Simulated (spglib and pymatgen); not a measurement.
```
CELL_PARAMETERS angstrom
     -2.38677     3.72241     4.10631
      2.38677    -3.72241     4.10631
      2.38677     3.72241    -4.10631
ATOMIC_POSITIONS crystal
  Eu 0.29449 0.54449 0.75000
  Eu 0.70551 0.45551 0.25000
  Ag 0.11057 0.16305 0.94752
  Ag 0.88943 0.83695 0.05248
  Ag 0.71553 0.16305 0.55248
  Ag 0.28447 0.83695 0.44752
```

Question: Compute the reciprocal basis b1, b2, b3 (a_i·b_j = 2π δ_ij).

Answer: rows in 1/Å:
```
0.0000  0.8440  0.7651
1.3163  0.0000  0.7651
1.3163  0.8440  0.0000
```

Zone volume 1.700 Å⁻³.

Question: Reduce the Γ-centred 6×6×6 Monkhorst–Pack mesh by symmetry and time reversal: how many points are left?

Answer: 46 of 216.

The structure is the DFT-relaxed one (GGA, GGA+U or r2SCAN) of Materials Project entry mp-1436. Worked out with spglib and pymatgen to 0.01 Å.
